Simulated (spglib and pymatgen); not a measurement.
Mg(AlCl4)2 in C2/c

Space group C2/c (No. 15); a = 17.076 Å, b = 8.047 Å, c = 11.663 Å, α = 90.00°, β = 130.64°, γ = 90.00°

```csv
atom,site,symmetry,x,y,z
Mg,4e,2,0.0000,0.0021,0.7500
Al,8f,1,0.0864,0.2484,0.5335
Cl,8f,1,0.1569,0.5291,0.0519
Cl,8f,1,0.1566,0.0295,0.5229
Cl,8f,1,0.4127,0.2698,0.2799
Cl,8f,1,0.0687,0.2212,0.1818
```

Q: How many optical modes are there at Γ, of which symmetry, and which show in IR and Raman spectra?

A: Point group 2/m, 22 atoms in the primitive cell, 66 modes. Γ = 16Ag + 17Bg + 16Au + 17Bu. Acoustic: Au + 2Bu. IR active: 15Au + 15Bu. Raman active: 16Ag + 17Bg. Silent: none. (Labels as in phonopy's character tables, standard setting.)

The structure is the DFT-relaxed one (GGA, GGA+U or r2SCAN) of Materials Project entry mp-542463. Worked out with spglib and pymatgen to 0.01 Å.
